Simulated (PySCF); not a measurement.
Gas-phase reaction: 2 GeO + 3 H → GeH₃ + GeO₂

Energies from PySCF, thermal terms from the rigid-rotor harmonic-oscillator model, ideal gas at 1 bar. † marks an energy on the PBE0/def2-TZVP geometry and frequencies; other levels use their own. MP2 and CCSD(T) freeze the core. 6-31G* has spherical d functions here. Open shells (unrestricted): H (multiplicity 2), GeH₃ (multiplicity 2); the rest are closed-shell singlets. B3LYP is the form with VWN-RPA correlation. Ge: all electrons, no relativistic terms. GeH₃, GeO₂: computed as isolated molecules; such fragments, hydroxides, amides, oligomers or adducts are transient or little studied in the gas. MP2 isn't extrapolated to the basis-set limit; its ΔH°(298 K) is -387.1 kJ in def2-SVP and -432.0 kJ in def2-TZVPP. CCSD(T) isn't extrapolated to the basis-set limit; its ΔH°(298 K) is -415.9 kJ in def2-SVP and -467.1 kJ in def2-TZVPP. The harmonic model lacks anharmonicity and excited electronic states, which grow with temperature; levels with a mode under 35 cm⁻¹ are left out. Warning, large T1 diagnostic: GeO, GeO₂ (CCSD(T)/def2-SVP†).

```csv
level,"ΔE electronic, kJ","ΔH°(298 K), kJ","ΔS°(298 K), J/K","ΔG°(1400 K), kJ"
B3LYP/6-31G*,-468,-427,-315,37
B3LYP/def2-TZVP†,-493,-452,-317,16
CCSD(T)/def2-SVP†,-457,-416,-317,52
HF/6-31G*,-365,-322,-318,148
HF/def2-TZVP†,-393,-351,-317,116
MP2/def2-SVP†,-428,-387,-317,81
PBE/def2-SVP,-476,-437,-316,28
PBE/def2-TZVP†,-489,-448,-317,20
r2SCAN/def2-TZVP†,-531,-489,-317,-21
LDA/def2-TZVP†,-582,-541,-317,-73
ωB97M-V/def2-TZVP†,-492,-451,-317,17
```
ΔH° is lowest at LDA/def2-TZVP† and highest at HF/6-31G*. No reference value is set beside these.
